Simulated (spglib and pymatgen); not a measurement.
Simulated powder pattern, Co Kα, λ = 1.79026 Å (kinematic, ideal powder, no thermal factors, no anomalous dispersion; the 14 strongest lines at most, above 1 %, up to 2θ = 90°):

| 2θ (°) | I/Imax (%) |
|---|---|
| 30.42 | 80 |
| 31.61 | 60 |
| 40.55 | 48 |
| 44.44 | 100 |
| 53.85 | 24 |
| 54.05 | 41 |
| 54.81 | 48 |
| 63.11 | 22 |
| 63.29 | 19 |
| 72.48 | 15 |
| 79.81 | 28 |
| 87.75 | 17 |
| 87.91 | 15 |
| 88.53 | 28 |

To which candidate does the pattern belong?
A. ZrAlPt, P-62m (No. 189), a = b = 6.8241 Å, c = 3.9537 Å, α = β = 90.00°, γ = 120.00°
B. NdAl2Pt3, P6/mmm (No. 191), a = b = 5.5818 Å, c = 3.9563 Å, α = β = 90.00°, γ = 120.00°
C. ZrAlFe4, F-43m (No. 216), a = b = c = 6.8677 Å, α = β = γ = 90.00°
D. Zr6Al2Co, P-62m (No. 189), a = b = 7.9270 Å, c = 3.3284 Å, α = β = 90.00°, γ = 120.00°

A, ZrAlPt, P-62m (No. 189), a = b = 6.8241 Å, c = 3.9537 Å, α = β = 90.00°, γ = 120.00°

Other candidates: NdAl2Pt3, DFT-relaxed, Materials Project mp-1220172; Zr6Al2Co, DFT-relaxed, Materials Project mp-12760; ZrAlFe4, DFT-relaxed, Materials Project mp-1215319.

The structure is the DFT-relaxed one (GGA, GGA+U or r2SCAN) of Materials Project entry mp-1080760. Worked out with spglib and pymatgen to 0.01 Å.
